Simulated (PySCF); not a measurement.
C$_{4}$H$_{11}$Ge, charge +1, singlet, geometry from GFN2-xTB (a state made from the parent by changing its charge). Base run: DF-B3LYP/6-31G* (PySCF).

Input for PySCF:
```python
from pyscf import gto, scf, dft

mol = gto.M(
    atom='''
C    -1.02702939    1.11694909   -1.27117186
C    -0.85888440   -0.09061558   -0.36669779
C    -0.82800152   -1.39229470   -1.14064660
C    -1.81361696   -0.08740690    0.80745059
Ge    1.10105706    0.10855219    0.48245816
H    -2.00154188    1.05328208   -1.75530298
H    -0.99496567    2.05101403   -0.70911768
H    -0.26920108    1.14102867   -2.05610305
H    -0.71366321   -2.25287965   -0.48084348
H    -1.76878895   -1.50543402   -1.67844491
H    -0.02588732   -1.39774054   -1.88321167
H    -1.66822110   -0.95779297    1.44870377
H    -1.71169510    0.82161195    1.40515435
H    -2.83621088   -0.11747452    0.43276903
H     1.47959219    0.68545858    1.88359340
H     2.44195085   -0.27453491   -0.21946383
''',
    basis='6-31g*',
    charge=1,
    verbose=4,
)

mf = dft.RKS(mol)
mf.xc = 'b3lyp'
mf = mf.density_fit(auxbasis='def2-universal-jkfit')
mf.kernel()
```

Each row names what was changed in the base input (with any setting that the change needs).

```
change                                                                                                                                                 basis functions       E (Eh)  HOMO (eV)  HOMO-LUMO gap (eV)
-----------------------------------------------------------------------------------------------------------------------------------------------------  ---------------  -----------  ---------  ------------------
base                                                                                                                                                               110  -2235.50188     -12.90                4.04
basis = x2c-SVPall; relativity = none (without mf = mf.density_fit(auxbasis='def2-universal-jkfit'))                                                               143  -2226.92291     -12.94                3.95
basis = jorge-DZP-DKH; relativity = spin-free X2C (without mf = mf.density_fit(auxbasis='def2-universal-jkfit'))                                                   158  -2257.54813     -12.93                4.06
basis = jorge-DZP-DKH; relativity = spin-free X2C; nucleus = Gaussian (with nucmod='G'; without mf = mf.density_fit(auxbasis='def2-universal-jkfit'))              158  -2257.53623     -12.93                4.06
basis = ANO-RCC-VDZP; relativity = spin-free X2C; nucleus = Gaussian (with nucmod='G'; without mf = mf.density_fit(auxbasis='def2-universal-jkfit'))               138  -2257.70273     -12.93                4.06
basis = jorge-DZP-DKH; relativity = none (without mf = mf.density_fit(auxbasis='def2-universal-jkfit'))                                                            158  -2230.67434     -12.91                3.97
basis = x2c-SVPall; relativity = spin-free X2C; nucleus = Gaussian (with nucmod='G'; without mf = mf.density_fit(auxbasis='def2-universal-jkfit'))                 143  -2257.16584     -12.96                4.10
basis = x2c-SVPall; relativity = spin-free X2C (without mf = mf.density_fit(auxbasis='def2-universal-jkfit'))                                                      143  -2257.17618     -12.96                4.10
basis = ANO-RCC-VDZP; relativity = none (without mf = mf.density_fit(auxbasis='def2-universal-jkfit'))                                                             138  -2222.64809     -12.93                3.94
basis = ANO-RCC-VDZP; relativity = spin-free X2C (without mf = mf.density_fit(auxbasis='def2-universal-jkfit'))                                                    138  -2257.71609     -12.93                4.06
```

Total energies compare only within one method and basis.

Basis sets contracted for a relativistic Hamiltonian are a mismatch without it, so the rows without relativity aren't non-relativistic limits. No row has spin-orbit coupling; sets with core potentials leave out the core electrons.
